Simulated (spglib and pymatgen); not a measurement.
Space group P6₃mc (No. 186); a = 7.9521 Å, b = 7.9521 Å, c = 5.7563 Å, α = 90.00°, β = 90.00°, γ = 120.00°

```tsv
atom	site	symmetry	x	y	z
Li	2a	3m.	0.0000	0.0000	0.1057
Tc	2b	3m.	0.6667	0.3333	0.4053
H	12d	1	0.0646	0.3253	0.3486
O	2b	3m.	0.3333	0.6667	0.2055
O	6c	.m.	0.5466	0.0931	0.3076
O	6c	.m.	0.1191	0.2382	0.3556
```

### Question
What layers does a cut along (001) meet, and what is the surface unit cell?

### Answer
Surface mesh 7.952 Å × 7.952 Å, angle 120.0°, area 54.76 Å². The stacking repeats (up to a lateral shift) every 5.756 Å. Layers (atoms within 0.1 Å grouped), per mesh:

```csv
layer,height (Å),atoms,gap to next (Å)
1,0.00,Li,0.57
2,0.57,O,0.59
3,1.16,O3,0.25
4,1.41,H6 O3,0.31
5,1.72,Tc,1.15
6,2.88,Li,0.57
7,3.45,O,0.59
8,4.04,O3,0.25
9,4.29,H6 O3,0.31
10,4.60,Tc,1.15
```

Coordinates from mp-1192681 of the Materials Project (computed, not measured). Analysis: spglib and pymatgen, 0.01 Å.
